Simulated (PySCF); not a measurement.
Gas-phase reaction: 4 CH₂CHF ⇌ CH₃CHF₂ + 2 C₃H₄ (cyclic) + F₂

Computed with PySCF (xtb for GFN2) and rigid-rotor harmonic-oscillator thermochemistry at 1 bar. † marks an energy on the PBE0/def2-TZVP geometry and frequencies; other levels use their own. 6-31G* has spherical d functions here. All species are closed-shell singlets. B3LYP is the form with VWN-RPA correlation. The harmonic model lacks anharmonicity and excited electronic states, which grow with temperature; levels with a mode under 35 cm⁻¹ are left out. Internal rotation in CH₃CHF₂ is treated as a harmonic vibration of one conformer, which makes the entropy rough.

ΔH° and ΔS° at 298 K: B3LYP/6-31G* 628 kJ, -41 J/K; B3LYP/def2-TZVP† 662 kJ, -41 J/K; GFN2-xTB 528 kJ, -39 J/K; HF/def2-TZVP† 718 kJ, -41 J/K.

**Question.** With the heat capacities included, give log10 K (1 bar) at 500, 1000, 1200, 1800, 2500 K from B3LYP/6-31G*, B3LYP/def2-TZVP†, GFN2-xTB, HF/def2-TZVP†.

**Answer.** 
```json
[
 {"T (K)": "500", "B3LYP/6-31G*": "-67.7", "B3LYP/def2-TZVP†": "-71.2", "GFN2-xTB": "-57.2", "HF/def2-TZVP†": "-77.1"},
 {"T (K)": "1000", "B3LYP/6-31G*": "-34.9", "B3LYP/def2-TZVP†": "-36.6", "GFN2-xTB": "-29.5", "HF/def2-TZVP†": "-39.5"},
 {"T (K)": "1200", "B3LYP/6-31G*": "-29.4", "B3LYP/def2-TZVP†": "-30.8", "GFN2-xTB": "-24.9", "HF/def2-TZVP†": "-33.3"},
 {"T (K)": "1800", "B3LYP/6-31G*": "-20.2", "B3LYP/def2-TZVP†": "-21.2", "GFN2-xTB": "-17.2", "HF/def2-TZVP†": "-22.8"},
 {"T (K)": "2500", "B3LYP/6-31G*": "-15.0", "B3LYP/def2-TZVP†": "-15.7", "GFN2-xTB": "-12.8", "HF/def2-TZVP†": "-16.9"}
]
```
